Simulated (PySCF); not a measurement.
Calculation: PySCF with PBE0-D4/def2-TZVP. Isolated molecules, 0 K electronic values unless said otherwise. One relaxed conformer stands for a flexible species; it need not be the lowest. Delta-SCF ions had no search for a lower state. Excitations are Tamm–Dancoff values on a coarser integration grid. The basis has no diffuse functions, so Rydberg states are missing or too high.

Reference species (SMILES): `B/C(C=C)=C/N` (neutral, multiplicity 1).

```json
{
  "vertical ionisation energy (Delta-SCF)": "7.91 eV",
  "T1 excitation (TDA)": "2.99 eV"
}
```

Changed species: `C=C(/C=C\N)B`.

Question: What does the change do to the vertical ionisation energy (Delta-SCF) and T1 excitation (TDA)?

Answer: the vertical ionisation energy (Delta-SCF) falls by 0.31 eV, to 7.60 eV; the T1 excitation (TDA) falls by 0.85 eV, to 2.14 eV.
